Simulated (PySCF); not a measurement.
Gas-phase reaction: SiF2(OH)2 + SiCl4 + 2 Cl ⇌ 2 SiCl3OH + F2

Computed with PySCF (xtb for GFN2) and rigid-rotor harmonic-oscillator thermochemistry at 1 bar. † marks an energy on the PBE0/def2-TZVP geometry and frequencies; other levels use their own. MP2 and CCSD(T) freeze the core. Open shells (unrestricted): Cl (multiplicity 2); the rest are closed-shell singlets. GFN2 has no spin-polarisation term. Spin-orbit splitting is ignored; it lowers the true energy and changes the entropy of Cl. SiF2(OH)2, SiCl3OH: computed as isolated molecules; such fragments, hydroxides, amides, oligomers or adducts are transient or little studied in the gas. MP2 isn't extrapolated to the basis-set limit. CCSD(T) isn't extrapolated to the basis-set limit.

```json
[
 {"level": "BLYP/def2-TZVP†", "ΔH°(298 K), kJ": "216"},
 {"level": "CCSD(T)/def2-SVP†", "ΔH°(298 K), kJ": "244"},
 {"level": "GFN2-xTB", "ΔH°(298 K), kJ": "141"},
 {"level": "HF/def2-TZVP†", "ΔH°(298 K), kJ": "447"},
 {"level": "M06-2X/def2-TZVP†", "ΔH°(298 K), kJ": "248"},
 {"level": "MP2/def2-SVP†", "ΔH°(298 K), kJ": "___"},
 {"level": "PBE0/def2-QZVP†", "ΔH°(298 K), kJ": "___"},
 {"level": "r2SCAN/def2-TZVP†", "ΔH°(298 K), kJ": "___"},
 {"level": "LDA/def2-TZVP†", "ΔH°(298 K), kJ": "___"}
]
```

Task: What belongs in the gaps?

Result: 
- MP2/def2-SVP†, ΔH°(298 K), kJ: 252
- PBE0/def2-QZVP†, ΔH°(298 K), kJ: 218
- r2SCAN/def2-TZVP†, ΔH°(298 K), kJ: 209
- LDA/def2-TZVP†, ΔH°(298 K), kJ: 113
